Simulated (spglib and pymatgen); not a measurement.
La$_{3}$S$_{4}$ in I-43d

Space group I-43d (No. 220); a = b = c = 8.749 Å, α = β = γ = 90.00°

| atom | site | symmetry | x | y | z |
|---|---|---|---|---|---|
| La | 12a | -4.. | 0.0000 | 0.2500 | 0.3750 |
| S | 16c | .3. | 0.0746 | 0.0746 | 0.0746 |

All La atoms are moved by 0.15 Å along [001], the rest is kept.

### Question
Give the symmetry of the changed crystal and its independent sites.

### Answer
Orthorhombic, point group mm2 (order 4, from 24), Pearson symbol oF56. Sites in one of the equivalent settings:

Space group Fdd2 (No. 43); a = 12.3728 Å, b = 12.3728 Å, c = 8.7489 Å, α = 90.00°, β = 90.00°, γ = 90.00°

```json
[
 {"atom": "La", "site": "8a", "symmetry": "..2", "x": "0.2500", "y": "0.2500", "z": "0.1079"},
 {"atom": "La", "site": "16b", "symmetry": "1", "x": "0.0625", "y": "0.1875", "z": "0.4829"},
 {"atom": "S", "site": "16b", "symmetry": "1", "x": "0.0504", "y": "0.1250", "z": "0.1754"},
 {"atom": "S", "site": "16b", "symmetry": "1", "x": "0.3750", "y": "0.0504", "z": "0.0746"}
]
```

The structure is the DFT-relaxed one (GGA, GGA+U or r2SCAN) of Materials Project entry mp-567. By spglib and pymatgen, symprec 0.01 Å.
